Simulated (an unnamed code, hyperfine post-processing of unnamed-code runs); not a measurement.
# LiMnSi2O6: working out a paramagnetic 7Li shift

A spin-polarised calculation (DFT, PBEsol+U, plane-wave PAW, default files (PAW set soft_2), collinear spin, scalar-relativistic; the unnamed code) with all Mn moments parallel (S = 2 each) puts a spin density ρ↑ − ρ↓ of 0.01946 e/Å³, counted along the moments, at one Li nucleus (3 Mn through links of 92 to 96° (6)). Take g = 2, spin-only moments and Θ = 0 K (a pure Curie law); γ/2π of 7Li is 16.5483 MHz/T.

**Task.** Find the contact field, the hyperfine constant and the contact shift at 320 K and 380 K, supposing that the crystal is a paramagnet with these local moments at both.

1. A spin density ρ_s carries a moment density μB ρ_s, and the contact field is B_c = (2μ₀/3) μB ρ_s. For 1 e/Å³ that is 7.769 T, so B_c = 0.1512 T.

2. With H = A S·I summed over the ions, A = γB_c/(2πS) = 16.5483 × 0.1512 / 2 = 1.25 MHz.

3. In a field B0 the paramagnet reaches only a fraction of saturation, M/M_sat = g μB (S + 1) B0 / [3 k_B (T − Θ)]. At 320 K this is 4.1982e-03 per tesla, or 2.96 % at 7.05 T.

4. The shift is that fraction of B_c over B0, so B0 drops out: δ = 0.1512 × 4.1982e-03 × 10⁶ = 635 ppm at 320 K.

5. At 380 K it scales by (320 − Θ)/(380 − Θ) = 0.842, to 535 ppm.

6. The sign says that the spin at the nucleus is parallel to the Mn moments, as where half-filled orbitals delocalise onto the site. Over this level and the 1 other of the session's ladder with the same moment and an open gap (any hybrids aside), the field runs from 0.151 to 0.161 T. Spin flips in this cell gave a rough Θ of 39 K, not relied on, which would scale the first shift by 1.14. Orbital and pseudocontact parts are not included.

Measured cost of this study's runs, whether or not they are used above (unnamed code, LiMnSi2O6, 20 atoms, k-mesh 3×3×4, cutoff 420 eV), all on 4 threads of Arm Neoverse V2, shared host:

| run | level | runs | wall time |
| --- | --- | --- | --- |
| relaxation of atoms and fields at the nuclei | PBEsol+U, spin-polarised | 1 | 51 s |
| SCF and fields at the nuclei | PBEsol+U, spin-polarised | 3 | 12 to 19 s each |
| SCF and fields at the nuclei | PBEsol, spin-polarised | 1 | 11 s |
| SCF and fields at the nuclei (altered settings) | PBEsol+U, spin-polarised | 1 | 14 s |

[Hosts, paths, dates, database ids (printed as entryN), source tags and the programs' standing remarks are cut or masked in the printed files.]
